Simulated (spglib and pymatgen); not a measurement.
```yaml
crystal:
  lattice:
    - [2.51218, 0.00000, 0.00000]
    - [0.00000, 2.51218, 0.00000]
    - [0.00000, 0.00000, 3.53076]
  atoms:
    - { symbol: Fe, position: [0.00000, 0.00000, 0.00000] }
    - { symbol: Ni, position: [0.50000, 0.50000, 0.50000] }
```

Task: Compute the reciprocal basis b1, b2, b3 (a_i·b_j = 2π δ_ij).

Result: rows in 1/Å:
```
2.5011  0.0000  0.0000
0.0000  2.5011  0.0000
0.0000  0.0000  1.7796
```

Zone volume 11.13 Å⁻³.

Task: How many irreducible k-points remain of a Γ-centred 9×9×6 mesh, with time reversal?

Result: 60 of 486.

The structure is the DFT-relaxed one (GGA, GGA+U or r2SCAN) of Materials Project entry mp-2213. (spglib and pymatgen; tolerance 0.01 Å.)
